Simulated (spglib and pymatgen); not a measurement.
```
CELL_PARAMETERS angstrom
      7.03381     0.00000     0.00000
      0.00000     4.29144     0.00000
      0.00000     0.00000     7.43569
ATOMIC_POSITIONS crystal
  Tb 0.50379 0.75000 0.29889
  Tb 0.49621 0.25000 0.70111
  Tb 0.99621 0.25000 0.79889
  Tb 0.00379 0.75000 0.20111
  Si 0.81418 0.25000 0.41338
  Si 0.18582 0.75000 0.58662
  Si 0.68582 0.75000 0.91338
  Si 0.31418 0.25000 0.08662
  Pt 0.69983 0.25000 0.08486
  Pt 0.30017 0.75000 0.91514
  Pt 0.80017 0.75000 0.58486
  Pt 0.19983 0.25000 0.41514
```

Question: Convert this structure to an XYZ file.

Answer: 
```xyz
12
Lattice="7.0338 0.0000 0.0000 0.0000 4.2914 0.0000 0.0000 0.0000 7.4357" Properties=species:S:1:pos:R:3 pbc="T T T"
Tb     3.5436     3.2186     2.2225
Tb     3.4902     1.0729     5.2132
Tb     7.0072     1.0729     5.9403
Tb     0.0267     3.2186     1.4954
Si     5.7268     1.0729     3.0738
Si     1.3070     3.2186     4.3619
Si     4.8239     3.2186     6.7916
Si     2.2099     1.0729     0.6441
Pt     4.9225     1.0729     0.6310
Pt     2.1113     3.2186     6.8047
Pt     5.6282     3.2186     4.3488
Pt     1.4056     1.0729     3.0869
```

Structure: Materials Project mp-7124, relaxed with DFT. By spglib and pymatgen, symprec 0.01 Å.
